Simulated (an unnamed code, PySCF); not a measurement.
Dissociation curve of F₂, singlet.

RKS-PBE = restricted PBE/cc-pVTZ (unnamed code); UKS-PBE = unrestricted PBE/cc-pVTZ (unnamed code); RKS-BHandHLYP = restricted BHandHLYP/cc-pVTZ (PySCF 2.14.0); MRCISD+Q = FIC MRCISD+Q on CASSCF(14,8)/cc-pVTZ, frozen core (unnamed code).

Energies relative to the lowest point of each curve near equilibrium, in eV; the last columns give the difference from MRCISD+Q:

```json
[
 {"R / Å": "1.03", "RKS-PBE": "6.137", "UKS-PBE": "6.137", "RKS-BHandHLYP": "5.370", "MRCISD+Q": "5.929", "RKS-PBE − MRCISD+Q": "0.208", "UKS-PBE − MRCISD+Q": "0.208", "RKS-BHandHLYP − MRCISD+Q": "-0.558"},
 {"R / Å": "1.11", "RKS-PBE": "3.145", "UKS-PBE": "3.145", "RKS-BHandHLYP": "2.537", "MRCISD+Q": "2.989", "RKS-PBE − MRCISD+Q": "0.157", "UKS-PBE − MRCISD+Q": "0.157", "RKS-BHandHLYP − MRCISD+Q": "-0.452"},
 {"R / Å": "1.17", "RKS-PBE": "1.756", "UKS-PBE": "1.756", "RKS-BHandHLYP": "1.277", "MRCISD+Q": "1.647", "RKS-PBE − MRCISD+Q": "0.110", "UKS-PBE − MRCISD+Q": "0.110", "RKS-BHandHLYP − MRCISD+Q": "-0.370"},
 {"R / Å": "1.25", "RKS-PBE": "0.659", "UKS-PBE": "0.659", "RKS-BHandHLYP": "0.357", "MRCISD+Q": "0.608", "RKS-PBE − MRCISD+Q": "0.051", "UKS-PBE − MRCISD+Q": "0.051", "RKS-BHandHLYP − MRCISD+Q": "-0.251"},
 {"R / Å": "1.29", "RKS-PBE": "0.343", "UKS-PBE": "0.343", "RKS-BHandHLYP": "0.130", "MRCISD+Q": "0.315", "RKS-PBE − MRCISD+Q": "0.028", "UKS-PBE − MRCISD+Q": "0.028", "RKS-BHandHLYP − MRCISD+Q": "-0.185"},
 {"R / Å": "1.33", "RKS-PBE": "0.142", "UKS-PBE": "0.142", "RKS-BHandHLYP": "0.017", "MRCISD+Q": "0.131", "RKS-PBE − MRCISD+Q": "0.011", "UKS-PBE − MRCISD+Q": "0.011", "RKS-BHandHLYP − MRCISD+Q": "-0.114"},
 {"R / Å": "1.38", "RKS-PBE": "0.018", "UKS-PBE": "0.018", "RKS-BHandHLYP": "0.000", "MRCISD+Q": "0.017", "RKS-PBE − MRCISD+Q": "0.001", "UKS-PBE − MRCISD+Q": "0.001", "RKS-BHandHLYP − MRCISD+Q": "-0.017"},
 {"R / Å": "1.40", "RKS-PBE": "0.000", "UKS-PBE": "0.000", "RKS-BHandHLYP": "0.025", "MRCISD+Q": "0.000", "RKS-PBE − MRCISD+Q": "0.000", "UKS-PBE − MRCISD+Q": "0.000", "RKS-BHandHLYP − MRCISD+Q": "0.025"},
 {"R / Å": "1.44", "RKS-PBE": "0.009", "UKS-PBE": "0.009", "RKS-BHandHLYP": "0.116", "MRCISD+Q": "0.003", "RKS-PBE − MRCISD+Q": "0.006", "UKS-PBE − MRCISD+Q": "0.006", "RKS-BHandHLYP − MRCISD+Q": "0.113"},
 {"R / Å": "1.49", "RKS-PBE": "0.085", "UKS-PBE": "0.085", "RKS-BHandHLYP": "0.294", "MRCISD+Q": "0.059", "RKS-PBE − MRCISD+Q": "0.026", "UKS-PBE − MRCISD+Q": "0.026", "RKS-BHandHLYP − MRCISD+Q": "0.235"},
 {"R / Å": "1.58", "RKS-PBE": "0.348", "UKS-PBE": "0.348", "RKS-BHandHLYP": "0.730", "MRCISD+Q": "0.245", "RKS-PBE − MRCISD+Q": "0.102", "UKS-PBE − MRCISD+Q": "0.102", "RKS-BHandHLYP − MRCISD+Q": "0.484"},
 {"R / Å": "1.71", "RKS-PBE": "0.870", "UKS-PBE": "0.825", "RKS-BHandHLYP": "1.484", "MRCISD+Q": "0.574", "RKS-PBE − MRCISD+Q": "0.296", "UKS-PBE − MRCISD+Q": "0.251", "RKS-BHandHLYP − MRCISD+Q": "0.910"},
 {"R / Å": "1.87", "RKS-PBE": "1.559", "UKS-PBE": "1.318", "RKS-BHandHLYP": "2.432", "MRCISD+Q": "0.921", "RKS-PBE − MRCISD+Q": "0.639", "UKS-PBE − MRCISD+Q": "0.398", "RKS-BHandHLYP − MRCISD+Q": "1.511"},
 {"R / Å": "2.06", "RKS-PBE": "2.289", "UKS-PBE": "1.793", "RKS-BHandHLYP": "3.437", "MRCISD+Q": "1.181", "RKS-PBE − MRCISD+Q": "1.108", "UKS-PBE − MRCISD+Q": "0.612", "RKS-BHandHLYP − MRCISD+Q": "2.255"},
 {"R / Å": "2.26", "RKS-PBE": "2.898", "UKS-PBE": "2.076", "RKS-BHandHLYP": "4.299", "MRCISD+Q": "1.322", "RKS-PBE − MRCISD+Q": "1.576", "UKS-PBE − MRCISD+Q": "0.754", "RKS-BHandHLYP − MRCISD+Q": "2.977"},
 {"R / Å": "2.49", "RKS-PBE": "3.406", "UKS-PBE": "2.217", "RKS-BHandHLYP": "5.060", "MRCISD+Q": "1.395", "RKS-PBE − MRCISD+Q": "2.012", "UKS-PBE − MRCISD+Q": "0.822", "RKS-BHandHLYP − MRCISD+Q": "3.666"},
 {"R / Å": "2.72", "RKS-PBE": "3.755", "UKS-PBE": "2.279", "RKS-BHandHLYP": "5.623", "MRCISD+Q": "1.424", "RKS-PBE − MRCISD+Q": "2.331", "UKS-PBE − MRCISD+Q": "0.856", "RKS-BHandHLYP − MRCISD+Q": "4.199"},
 {"R / Å": "3.02", "RKS-PBE": "4.043", "UKS-PBE": "2.313", "RKS-BHandHLYP": "6.136", "MRCISD+Q": "1.436", "RKS-PBE − MRCISD+Q": "2.607", "UKS-PBE − MRCISD+Q": "0.877", "RKS-BHandHLYP − MRCISD+Q": "4.700"},
 {"R / Å": "3.36", "RKS-PBE": "4.226", "UKS-PBE": "2.333", "RKS-BHandHLYP": "6.512", "MRCISD+Q": "1.439", "RKS-PBE − MRCISD+Q": "2.787", "UKS-PBE − MRCISD+Q": "0.894", "RKS-BHandHLYP − MRCISD+Q": "5.073"},
 {"R / Å": "3.70", "RKS-PBE": "4.324", "UKS-PBE": "2.343", "RKS-BHandHLYP": "6.751", "MRCISD+Q": "1.439", "RKS-PBE − MRCISD+Q": "2.884", "UKS-PBE − MRCISD+Q": "0.903", "RKS-BHandHLYP − MRCISD+Q": "5.311"},
 {"R / Å": "4.09", "RKS-PBE": "4.379", "UKS-PBE": "2.347", "RKS-BHandHLYP": "6.924", "MRCISD+Q": "1.439", "RKS-PBE − MRCISD+Q": "2.940", "UKS-PBE − MRCISD+Q": "0.908", "RKS-BHandHLYP − MRCISD+Q": "5.485"},
 {"R / Å": "4.81", "RKS-PBE": "4.408", "UKS-PBE": "2.349", "RKS-BHandHLYP": "7.103", "MRCISD+Q": "1.438", "RKS-PBE − MRCISD+Q": "2.970", "UKS-PBE − MRCISD+Q": "0.910", "RKS-BHandHLYP − MRCISD+Q": "5.665"},
 {"R / Å": "5.56", "RKS-PBE": "4.410", "UKS-PBE": "2.349", "RKS-BHandHLYP": "7.212", "MRCISD+Q": "1.438", "RKS-PBE − MRCISD+Q": "2.973", "UKS-PBE − MRCISD+Q": "0.911", "RKS-BHandHLYP − MRCISD+Q": "5.775"}
]
```

RKS-PBE is furthest from MRCISD+Q at 5.56 (2.973 eV, above); its mean absolute difference over the points is 1.123 eV.

UKS-PBE is furthest from MRCISD+Q at 5.56 (0.911 eV, above); its mean absolute difference over the points is 0.426 eV.

RKS-BHandHLYP is furthest from MRCISD+Q at 5.56 (5.775 eV, above); its mean absolute difference over the points is 2.188 eV.

The restricted form behind RKS-PBE, RKS-BHandHLYP keeps the bonding electrons paired and can't separate into open-shell fragments. The unrestricted determinant behind UKS-PBE is spin-contaminated at 1.71 to 5.56 Å (<S²> up to 1.0, against 0.00 for a pure singlet).
